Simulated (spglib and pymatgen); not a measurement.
Space group P6₃/mmc (No. 194); a = b = 6.699 Å, c = 11.225 Å, α = β = 90.00°, γ = 120.00°

```json
[
 {"atom": "Ba", "site": "2a", "symmetry": "-3m.", "x": "0.0000", "y": "0.0000", "z": "0.0000"},
 {"atom": "Ni", "site": "12k", "symmetry": ".m.", "x": "0.5357", "y": "0.0714", "z": "0.1067"},
 {"atom": "Ni", "site": "6h", "symmetry": "mm2", "x": "0.2091", "y": "0.4182", "z": "0.2500"},
 {"atom": "As", "site": "6h", "symmetry": "mm2", "x": "0.3456", "y": "0.1728", "z": "0.2500"},
 {"atom": "As", "site": "4f", "symmetry": "3m.", "x": "0.3333", "y": "0.6667", "z": "0.0604"}
]
```

Question: Expand the sites to the full conventional cell.

Answer: 30 atoms, in fractional coordinates:

| atom | x | y | z |
|---|---|---|---|
| Ba | 0.0000 | 0.0000 | 0.0000 |
| Ba | 0.0000 | 0.0000 | 0.5000 |
| Ni | 0.0714 | 0.5357 | 0.6067 |
| Ni | 0.0714 | 0.5357 | 0.8933 |
| Ni | 0.4643 | 0.5357 | 0.6067 |
| Ni | 0.4643 | 0.5357 | 0.8933 |
| Ni | 0.4643 | 0.9286 | 0.6067 |
| Ni | 0.4643 | 0.9286 | 0.8933 |
| Ni | 0.5357 | 0.0714 | 0.1067 |
| Ni | 0.5357 | 0.0714 | 0.3933 |
| Ni | 0.5357 | 0.4643 | 0.1067 |
| Ni | 0.5357 | 0.4643 | 0.3933 |
| Ni | 0.9286 | 0.4643 | 0.1067 |
| Ni | 0.9286 | 0.4643 | 0.3933 |
| Ni | 0.2091 | 0.4182 | 0.2500 |
| Ni | 0.2091 | 0.7909 | 0.2500 |
| Ni | 0.4182 | 0.2091 | 0.7500 |
| Ni | 0.5818 | 0.7909 | 0.2500 |
| Ni | 0.7909 | 0.2091 | 0.7500 |
| Ni | 0.7909 | 0.5818 | 0.7500 |
| As | 0.1728 | 0.3456 | 0.7500 |
| As | 0.1728 | 0.8272 | 0.7500 |
| As | 0.3456 | 0.1728 | 0.2500 |
| As | 0.6544 | 0.8272 | 0.7500 |
| As | 0.8272 | 0.1728 | 0.2500 |
| As | 0.8272 | 0.6544 | 0.2500 |
| As | 0.3333 | 0.6667 | 0.0604 |
| As | 0.3333 | 0.6667 | 0.4396 |
| As | 0.6667 | 0.3333 | 0.5604 |
| As | 0.6667 | 0.3333 | 0.9396 |

The structure is the DFT-relaxed one (GGA, GGA+U or r2SCAN) of Materials Project entry mp-540991. Analysis: spglib and pymatgen, 0.01 Å.
